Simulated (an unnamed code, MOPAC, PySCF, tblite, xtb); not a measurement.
Potential energy surface of H₂Si, triplet (an excited state: the ground state is a singlet): map of symmetric stretch and bend. Scanned: Si-H bond length and H-Si-H angle.

GFN2-xTB, 300 K electronic temperature (tblite); UHF/def2-SVP (PySCF); FCI/def2-SVP = full CI/def2-SVP, frozen core (unnamed code); UHF/def2-SVP (unnamed code); MP2/def2-SVP = MP2 on UHF/def2-SVP, frozen core run with the unnamed code; CCSD/def2-SVP = CCSD on UHF/def2-SVP, frozen core (unnamed code); CCSD(T)/def2-SVP = CCSD(T) on UHF/def2-SVP, frozen core run with the unnamed code; CASSCF(6,6)/def2-SVP (unnamed code); MRCISD+Q/def2-SVP = FIC MRCISD+Q on CASSCF(6,6)/def2-SVP, frozen core (unnamed code); NEVPT2/def2-SVP = SC NEVPT2 on CASSCF(6,6)/def2-SVP, frozen core in the unnamed code; NEVPT4(SD)/def2-SVP = FIC NEVPT4(SD) on CASSCF(6,6)/def2-SVP, frozen core (unnamed code); CCSDT/def2-SVP = unnamed code with CCSDT on UHF/def2-SVP, frozen core; CCSDT(Q)/def2-SVP = unnamed code with CCSDT(Q) on UHF/def2-SVP, frozen core; UKS-CAM-B3LYP/def2-SVP = unrestricted CAM-B3LYP/def2-SVP (unnamed code); UKS-PBE0/def2-SVP = unrestricted PBE0/def2-SVP (unnamed code); UKS-PBE/def2-SVP = unrestricted PBE/def2-SVP in the unnamed code; PM3, unrestricted, heats of formation (MOPAC); PM7, unrestricted, heats of formation (MOPAC); GFN1-xTB (xtb); UKS-B3LYP/6-31G* = unrestricted B3LYP/6-31G*, spherical d in PySCF; UHF/6-31G* = unrestricted Hartree-Fock/6-31G*, spherical d (PySCF); UKS-M06-2X/6-31G* = unrestricted M06-2X/6-31G*, spherical d (PySCF 2.14.0); UKS-BP86/6-31G* = PySCF 2.14.0 with unrestricted BP86/6-31G*, spherical d.

Energies in mEh at chosen points (x: Si-H bond length (Å); y: H-Si-H angle (°)), relative to x = 1.53, y = 117.71:

| method | (1.69, 152.05) | (1.69, 111.98) | (1.47, 127.70) | (1.31, 152.05) | (1.61, 89.96) | (1.53, 100.93) | (2, 162.42) |
|---|---|---|---|---|---|---|---|
| GFN2-xTB | 26.5 | 18.8 | -3.5 | 17.8 | 18.1 | 4.2 | 61.1 |
| UHF | 42.2 | 22.9 | -0.3 | 41.5 | 24.1 | 5.9 | 106.6 |
| FCI/def2-SVP | 35.8 | 19.3 | 0.3 | 41.1 | 20.9 | 5.4 | 98.3 |
| UHF/def2-SVP | 42.2 | 22.9 | -0.3 | 41.5 | 24.1 | 5.9 | 106.6 |
| MP2/def2-SVP | 39.6 | 21.9 | -0.3 | 40.2 | 22.7 | 5.6 | 113.3 |
| CCSD/def2-SVP | 36.7 | 19.9 | 0.1 | 40.8 | 21.4 | 5.5 | 100.9 |
| CCSD(T)/def2-SVP | 36.1 | 19.5 | 0.2 | 41.0 | 21.1 | 5.4 | 99.5 |
| CASSCF(6,6)/def2-SVP | 32.1 | 16.0 | 1.5 | 45.3 | 19.1 | 5.4 | 91.5 |
| MRCISD+Q/def2-SVP | 35.8 | 19.4 | 0.3 | 40.9 | 20.9 | 5.3 | 98.9 |
| NEVPT2/def2-SVP | 33.8 | 17.9 | 0.7 | 41.8 | 20.0 | 5.3 | 95.1 |
| NEVPT4(SD)/def2-SVP | 35.4 | 19.2 | 0.3 | 40.8 | 20.8 | 5.3 | 98.2 |
| CCSDT/def2-SVP | 35.8 | 19.3 | 0.3 | 41.1 | 20.9 | 5.4 | 98.4 |
| CCSDT(Q)/def2-SVP | 35.8 | 19.3 | 0.3 | 41.1 | 20.9 | 5.4 | 98.3 |
| UKS-CAM-B3LYP/def2-SVP | 35.4 | 18.5 | 0.6 | 41.0 | 21.0 | 5.6 | 95.5 |
| UKS-PBE0/def2-SVP | 34.1 | 18.0 | 0.7 | 41.1 | 20.6 | 5.6 | 96.4 |
| UKS-PBE/def2-SVP | 30.5 | 15.2 | 1.5 | 42.7 | 18.8 | 5.5 | 87.7 |
| PM3 | 30.3 | 22.2 | -1.6 | 13.7 | 19.6 | 5.3 | 115.4 |
| PM7 | 30.5 | 36.3 | -9.3 | -4.1 | 32.0 | 9.5 | 140.7 |
| GFN1-xTB | 25.0 | 15.3 | 1.0 | 35.2 | 10.8 | 0.5 | 68.6 |
| UKS-B3LYP/6-31G* | 34.8 | 17.7 | 0.9 | 41.9 | 20.3 | 5.3 | 91.5 |
| UHF/6-31G* | 43.9 | 24.0 | -0.5 | 41.4 | 24.6 | 5.7 | 107.5 |
| UKS-M06-2X/6-31G* | 38.2 | 20.3 | 0.2 | 39.8 | 20.7 | 4.8 | 102.5 |
| UKS-BP86/6-31G* | 31.7 | 15.6 | 1.5 | 43.2 | 18.8 | 5.2 | 87.9 |
